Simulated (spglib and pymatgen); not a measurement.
**K$_{2}$NiF$_{4}$ in I4/mmm**

Space group I4/mmm (No. 139); a = 4.002 Å, b = 4.002 Å, c = 13.000 Å, α = 90.00°, β = 90.00°, γ = 90.00°

```
atom  site  symmetry       x       y       z
----  ----  --------  ------  ------  ------
K       4e       4mm  0.0000  0.0000  0.3549
Ni      2a     4/mmm  0.0000  0.0000  0.0000
F       4c      mmm.  0.0000  0.5000  0.0000
F       4e       4mm  0.0000  0.0000  0.1540
```

In the conventional cell, repeated periodically, the Ni atom at (0.0000, 0.0000, 0.0000) of the first cell is replaced by Sc; no atom relaxes.

### Question
What space group results, and how do the sites split?

### Answer
Tetragonal, point group 4/mmm (order 16, from 16), Pearson symbol tP14. Geometry alone; nothing is said of energy. Sites in one of the equivalent settings:

Space group P4/mmm (No. 123); a = b = 4.002 Å, c = 13.000 Å, α = β = γ = 90.00°

```csv
atom,site,symmetry,x,y,z
K,2g,4mm,0.0000,0.0000,0.3549
K,2h,4mm,0.5000,0.5000,0.1451
Sc,1a,4/mmm,0.0000,0.0000,0.0000
F,2f,mmm.,0.0000,0.5000,0.0000
F,2g,4mm,0.0000,0.0000,0.1540
F,2h,4mm,0.5000,0.5000,0.3460
Ni,1d,4/mmm,0.5000,0.5000,0.5000
F,2e,mmm.,0.0000,0.5000,0.5000
```

Structure: Materials Project mp-556546, relaxed with DFT. (spglib and pymatgen; tolerance 0.01 Å.)
